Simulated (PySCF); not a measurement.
Gas-phase reaction: 2 Cd + 4 H + C₄H₈ (isobutene) = 2 Cd(CH₃)₂

Computed with PySCF and rigid-rotor harmonic-oscillator thermochemistry at 1 bar. † marks an energy on the PBE0/def2-TZVP geometry and frequencies; other levels use their own. MP2 freezes the core. Open shells (unrestricted): H (multiplicity 2); the rest are closed-shell singlets. Cd: scalar-relativistic def2 core potential, no spin-orbit coupling. Methyl groups turn as free rotors in Cd(CH₃)₂. MP2 isn't extrapolated to the basis-set limit; its ΔH°(298 K) is -782.0 kJ in def2-SVP and -834.3 kJ in def2-TZVPP. The harmonic model lacks anharmonicity and excited electronic states, which grow with temperature; levels with a mode under 35 cm⁻¹ are left out. Internal rotation in C₄H₈ (isobutene) is treated as a harmonic vibration of one conformer, which makes the entropy rough.

| level | ΔE electronic, kJ | ΔH°(298 K), kJ | ΔS°(298 K), J/K | ΔG°(600 K), kJ |
|---|---|---|---|---|
| MP2/def2-TZVPP† | -901 | -834 | -480 | -542 |
| PBE/def2-SVP | -869 | -804 | -478 | -513 |
| PBE/def2-TZVP† | -888 | -821 | -480 | -529 |
| PBE0/def2-QZVP† | -918 | -852 | -480 | -559 |
| ωB97M-V/def2-TZVP† | -946 | -879 | -480 | -587 |
ΔH° is lowest at ωB97M-V/def2-TZVP† and highest at PBE/def2-SVP. No reference value is set beside these.
